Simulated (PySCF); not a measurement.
Gas-phase reaction: 2 C3H4 (allene) = C4H6 (butadiene) + 2 CH

Computed with PySCF (xtb for GFN2) and rigid-rotor harmonic-oscillator thermochemistry at 1 bar. 'Table' is the NASA 1993 thermochemical table (part measured, part estimated). † marks an energy on the PBE0/def2-TZVP geometry and frequencies; other levels use their own. 6-31G* has spherical d functions here. Open shells (unrestricted): CH (multiplicity 2, electronic degeneracy 4); the rest are closed-shell singlets. GFN2 has no spin-polarisation term. Spin-orbit splitting is ignored; it lowers the true energy and changes the entropy of CH. B3LYP is the form with VWN-RPA correlation. The harmonic model lacks anharmonicity and excited electronic states, which grow with temperature; levels with a mode under 35 cm⁻¹ are left out. Internal rotation in C4H6 (butadiene) is treated as a harmonic vibration of one conformer, which makes the entropy rough. The table's entry may be an old estimate for CH (not checked at source). Warning, spin contamination: CH (B3LYP/def2-TZVP†, BLYP/def2-TZVP†, PBE/def2-SVP, PBE/def2-TZVP†, PBE0/def2-QZVP†, PBE0/def2-TZVP, r2SCAN/def2-TZVP†, ωB97M-V/def2-TZVP†).

```json
[
 {"level": "table", "ΔH°(298 K), kJ": "922.8", "minus table": "-", "ΔG°(1600 K), kJ": "653.1"},
 {"level": "B3LYP/6-31G*", "ΔH°(298 K), kJ": "934.5", "minus table": "11.7", "ΔG°(1600 K), kJ": "670.1"},
 {"level": "B3LYP/def2-TZVP†", "ΔH°(298 K), kJ": "932.6", "minus table": "9.8", "ΔG°(1600 K), kJ": "670.7"},
 {"level": "BLYP/def2-TZVP†", "ΔH°(298 K), kJ": "945.5", "minus table": "22.7", "ΔG°(1600 K), kJ": "683.6"},
 {"level": "GFN2-xTB", "ΔH°(298 K), kJ": "1119.5", "minus table": "196.7", "ΔG°(1600 K), kJ": "862.2"},
 {"level": "PBE/def2-SVP", "ΔH°(298 K), kJ": "1009.5", "minus table": "86.7", "ΔG°(1600 K), kJ": "751.8"},
 {"level": "PBE/def2-TZVP†", "ΔH°(298 K), kJ": "996.8", "minus table": "74.0", "ΔG°(1600 K), kJ": "734.8"},
 {"level": "PBE0/def2-QZVP†", "ΔH°(298 K), kJ": "957.2", "minus table": "34.4", "ΔG°(1600 K), kJ": "695.3"},
 {"level": "PBE0/def2-TZVP", "ΔH°(298 K), kJ": "958.1", "minus table": "35.3", "ΔG°(1600 K), kJ": "696.2"},
 {"level": "r2SCAN/def2-TZVP†", "ΔH°(298 K), kJ": "954.1", "minus table": "31.3", "ΔG°(1600 K), kJ": "692.2"},
 {"level": "ωB97M-V/def2-TZVP†", "ΔH°(298 K), kJ": "937.7", "minus table": "14.9", "ΔG°(1600 K), kJ": "675.8"}
]
```
